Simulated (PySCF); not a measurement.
Gas-phase reaction: 2 Si + 2 O + 3 HCl ⇌ SiCl3OH + H2SiO

Computed with PySCF (xtb for GFN2) and rigid-rotor harmonic-oscillator thermochemistry at 1 bar. † marks an energy on the PBE0/def2-TZVP geometry and frequencies; other levels use their own. MP2 and CCSD(T) freeze the core. Open shells (unrestricted): Si (multiplicity 3, electronic degeneracy 9), O (multiplicity 3, electronic degeneracy 9); the rest are closed-shell singlets. GFN2 has no spin-polarisation term. Spin-orbit splitting is ignored; it lowers the true energy and changes the entropy of Si, O. SiCl3OH, H2SiO: computed as isolated molecules; such fragments, hydroxides, amides, oligomers or adducts are transient or little studied in the gas. MP2 isn't extrapolated to the basis-set limit; its ΔH°(298 K) is -1934.4 kJ in def2-SVP and -2104.0 kJ in def2-TZVPP. CCSD(T) isn't extrapolated to the basis-set limit; its ΔH°(298 K) is -1809.3 kJ in def2-SVP and -1966.5 kJ in def2-TZVPP. The harmonic model lacks anharmonicity and excited electronic states, which grow with temperature; levels with a mode under 35 cm⁻¹ are left out. Internal rotation in SiCl3OH is treated as a harmonic vibration of one conformer, which makes the entropy rough. Warning, large T1 diagnostic: H2SiO (CCSD(T)/def2-TZVPP†).

| level | ΔE electronic, kJ | ΔH°(298 K), kJ | ΔS°(298 K), J/K | ΔG°(2000 K), kJ |
|---|---|---|---|---|
| CCSD(T)/def2-TZVPP† | -1993 | -1966 | -634 | -695 |
| GFN2-xTB | -3047 | -3014 | -625 | -1763 |
| MP2/def2-SVP† | -1961 | -1934 | -634 | -663 |
| PBE0/def2-SVP† | -1987 | -1961 | -634 | -689 |
| PBE0/def2-TZVP | -2040 | -2013 | -634 | -742 |
ΔH° is lowest at GFN2-xTB and highest at MP2/def2-SVP†. No reference value is set beside these.
